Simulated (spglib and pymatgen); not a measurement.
```cif
data_H6La6O16V2
_chemical_formula_sum 'La6 V2 H6 O16'
_space_group_name_H-M_alt 'P21/m'
_space_group_IT_number 11
_space_group_name_Hall '-P 2yb'
_cell_length_a 5.74535
_cell_length_b 10.79755
_cell_length_c 6.40914
_cell_angle_alpha 90.000
_cell_angle_beta 104.422
_cell_angle_gamma 90.000
loop_
_atom_site_label
_atom_site_type_symbol
_atom_site_symmetry_multiplicity
_atom_site_Wyckoff_symbol
_atom_site_fract_x
_atom_site_fract_y
_atom_site_fract_z
_atom_site_occupancy
La1 La 2 e 0.22470 0.25000 0.19860 1
La2 La 4 f 0.31190 0.04240 0.69710 1
V1 V 2 e 0.19180 0.75000 0.46990 1
H1 H 2 e 0.37520 0.75000 0.09390 1
H2 H 4 f 0.15630 0.53960 0.09800 1
O1 O 2 e 0.06370 0.75000 0.19280 1
O2 O 2 e 0.54670 0.75000 0.09610 1
O3 O 4 f 0.00880 0.62760 0.59380 1
O4 O 4 f 0.54150 0.13210 0.45860 1
O5 O 4 f 0.26630 0.02270 0.06750 1
```

### Question
Decompose the zone-centre vibrations into irreducible representations and say which are IR or Raman active.

### Answer
Point group 2/m, 30 atoms in the primitive cell, 90 modes. Γ = 25Ag + 20Bg + 20Au + 25Bu. Acoustic: Au + 2Bu. IR active: 19Au + 23Bu. Raman active: 25Ag + 20Bg. Silent: none. (Labels as in phonopy's character tables, standard setting.)

Coordinates from mp-1194534 of the Materials Project (computed, not measured). (spglib and pymatgen; tolerance 0.01 Å.)
